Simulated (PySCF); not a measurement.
A structure optimised at B3LYP-D3(BJ)/def2-SVP, used in a PySCF frequency run:

```xyz
6

Zn     0.0000     0.0000    -0.5974
Cl     0.0000     0.0000    -2.7301
Ge     0.0000     0.0000     1.7900
H      1.2465     0.7197     2.3506
H     -1.2465     0.7197     2.3506
H      0.0000    -1.4394     2.3506
```

### Question
Write its SMILES, formula and point group.

### Answer
[Cl][Zn][GeH3], ClGeH3Zn, C3v

### Question
What are its rotational constants (standard atomic weights)?

### Answer
80.667, 0.93570, 0.93570 GHz
